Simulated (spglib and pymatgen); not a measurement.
# K₂Li₃CoO₄ in P2₁/c

```cif
data_Co4K8Li12O16
_chemical_formula_sum 'K8 Li12 Co4 O16'
_space_group_name_H-M_alt 'P21/c'
_space_group_IT_number 14
_space_group_name_Hall '-P 2ybc'
_cell_length_a 5.57387
_cell_length_b 8.84866
_cell_length_c 11.01945
_cell_angle_alpha 90.000
_cell_angle_beta 111.284
_cell_angle_gamma 90.000
loop_
_atom_site_label
_atom_site_type_symbol
_atom_site_symmetry_multiplicity
_atom_site_Wyckoff_symbol
_atom_site_fract_x
_atom_site_fract_y
_atom_site_fract_z
_atom_site_occupancy
K1 K 4 e 0.29330 0.00770 0.13850 1
K2 K 4 e 0.28250 0.27250 0.39230 1
Li1 Li 4 e 0.62520 0.26450 0.19860 1
Li2 Li 4 e 0.36830 0.49680 0.06790 1
Li3 Li 4 e 0.09400 0.53390 0.20230 1
Co1 Co 4 e 0.90570 0.28660 0.06390 1
O1 O 4 e 0.23620 0.69160 0.12010 1
O2 O 4 e 0.25100 0.32740 0.14410 1
O3 O 4 e 0.74370 0.44990 0.12340 1
O4 O 4 e 0.77750 0.10960 0.11170 1
```

Q: Do the factor-group analysis of the Γ-point phonons.

A: Point group 2/m, 40 atoms in the primitive cell, 120 modes. Γ = 30Ag + 30Bg + 30Au + 30Bu. Acoustic: Au + 2Bu. IR active: 29Au + 28Bu. Raman active: 30Ag + 30Bg. Silent: none. (Labels as in phonopy's character tables, standard setting.)

Coordinates from mp-757868 of the Materials Project (computed, not measured). (spglib and pymatgen; tolerance 0.01 Å.)
